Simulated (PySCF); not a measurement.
Gas-phase reaction: 3 C4H6 (butadiene) = C6H6 + 2 C3H6 (cyclic)

Method: PySCF energies plus ideal-gas RRHO corrections (1 bar). Table values come from the NASA 1993 polynomials. † marks an energy on the PBE0/def2-TZVP geometry and frequencies; other levels use their own. All species are closed-shell singlets. B3LYP is the form with VWN-RPA correlation. The harmonic model lacks anharmonicity and excited electronic states, which grow with temperature; levels with a mode under 35 cm⁻¹ are left out. Internal rotation in C4H6 (butadiene) is treated as a harmonic vibration of one conformer, which makes the entropy rough.

```json
[
 {"level": "table", "ΔH°(298 K), kJ": "-140.5", "minus table": "-", "ΔG°(600 K), kJ": "-79.9"},
 {"level": "B3LYP/def2-TZVP†", "ΔH°(298 K), kJ": "-120.1", "minus table": "20.4", "ΔG°(600 K), kJ": "-64.3"},
 {"level": "PBE/def2-SVP", "ΔH°(298 K), kJ": "-189.9", "minus table": "-49.4", "ΔG°(600 K), kJ": "-134.3"},
 {"level": "PBE/def2-TZVP†", "ΔH°(298 K), kJ": "-165.5", "minus table": "-25.0", "ΔG°(600 K), kJ": "-109.8"},
 {"level": "PBE0/def2-SVP†", "ΔH°(298 K), kJ": "-225.9", "minus table": "-85.4", "ΔG°(600 K), kJ": "-170.2"},
 {"level": "ωB97M-V/def2-TZVP†", "ΔH°(298 K), kJ": "-173.0", "minus table": "-32.5", "ΔG°(600 K), kJ": "-117.3"},
 {"level": "ωB97X-V/def2-TZVP†", "ΔH°(298 K), kJ": "-198.1", "minus table": "-57.6", "ΔG°(600 K), kJ": "-142.4"}
]
```
